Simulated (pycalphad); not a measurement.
CALPHAD calculation (pycalphad, COST 507 light-alloy database (1999)), 1 atm. No gas phase is included, though pure Mg would boil below 1650 K. The data set is of 1999 and partly superseded. The system is extrapolated from its subsystems; higher-order compounds may be missing. Kinetics are ignored, which matters at the lower temperatures.

Question: How does the equilibrium phase assembly of Mg-0.4665Al-22.42Cu-0.6422Cr (wt.%) change on cooling from 1650 K to 350 K?

Answer: 
```json
[
 {"T (K)": "829.0", "phases above": "bcc + liquid", "phases below": "bcc + hcp + liquid"},
 {"T (K)": "756.4", "phases above": "bcc + hcp + liquid", "phases below": "bcc + CUMG2 + hcp + liquid"},
 {"T (K)": "754.3", "phases above": "bcc + CUMG2 + hcp + liquid", "phases below": "bcc + CUMG2 + hcp + LAVES_C15"},
 {"T (K)": "511.1", "phases above": "bcc + CUMG2 + hcp + LAVES_C15", "phases below": "ALCR2 + CUMG2 + hcp + LAVES_C15"}
]
```
Changes were sought between steps of 25 K, so a narrower field can be missed. At the top of the range, 1650 K, the alloy is not yet fully liquid: it holds liquid + bcc.

Database names, with the compositions (at.%) that they take in these runs: CUMG2: Mg 67 Cu 33; LAVES_C15: Cu 45-47 Mg 33 Al 19-22; ALCR2: Cr 67 Al 33.
